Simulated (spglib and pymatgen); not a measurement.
Simulated powder pattern, Cu Kα1, λ = 1.54056 Å (kinematic, ideal powder, no thermal factors, no anomalous dispersion; the 14 strongest lines at most, above 1 %, up to 2θ = 90°):

```json
[
 {"2θ (°)": "24.36", "I/Imax (%)": "100"},
 {"2θ (°)": "34.39", "I/Imax (%)": "64"},
 {"2θ (°)": "35.04", "I/Imax (%)": "62"},
 {"2θ (°)": "42.59", "I/Imax (%)": "27"},
 {"2θ (°)": "43.67", "I/Imax (%)": "8.6"},
 {"2θ (°)": "49.91", "I/Imax (%)": "26"},
 {"2θ (°)": "55.85", "I/Imax (%)": "17"},
 {"2θ (°)": "56.73", "I/Imax (%)": "16"},
 {"2θ (°)": "61.60", "I/Imax (%)": "11"},
 {"2θ (°)": "62.02", "I/Imax (%)": "21"},
 {"2θ (°)": "63.26", "I/Imax (%)": "9.6"},
 {"2θ (°)": "72.49", "I/Imax (%)": "6.8"},
 {"2θ (°)": "83.13", "I/Imax (%)": "8.3"},
 {"2θ (°)": "84.24", "I/Imax (%)": "8.2"}
]
```

Question: To which candidate does the pattern belong?
A) LiBeH3, C2 (No. 5), a = 9.1385 Å, b = 3.8986 Å, c = 5.1404 Å, α = γ = 90.00°, β = 99.85°
B) LiCaH3, R-3c, hexagonal axes (No. 167), a = b = 5.2111 Å, c = 12.4273 Å, α = β = 90.00°, γ = 120.00°
C) LiHF2, C2/m (No. 12), a = 5.0950 Å, b = 3.0698 Å, c = 4.9029 Å, α = γ = 90.00°, β = 121.02°
D) LiMgH3, R3c, hexagonal axes (No. 161), a = b = 4.9251 Å, c = 13.2448 Å, α = β = 90.00°, γ = 120.00°

Answer: B, LiCaH3, R-3c, hexagonal axes (No. 167), a = b = 5.2111 Å, c = 12.4273 Å, α = β = 90.00°, γ = 120.00°

Other candidates: LiHF2, DFT-relaxed, Materials Project mp-1180580; LiMgH3, DFT-relaxed, Materials Project mp-23736; LiBeH3, DFT-relaxed, Materials Project mp-1079676.

Structure: Materials Project mp-1079935, relaxed with DFT. (spglib and pymatgen; tolerance 0.01 Å.)
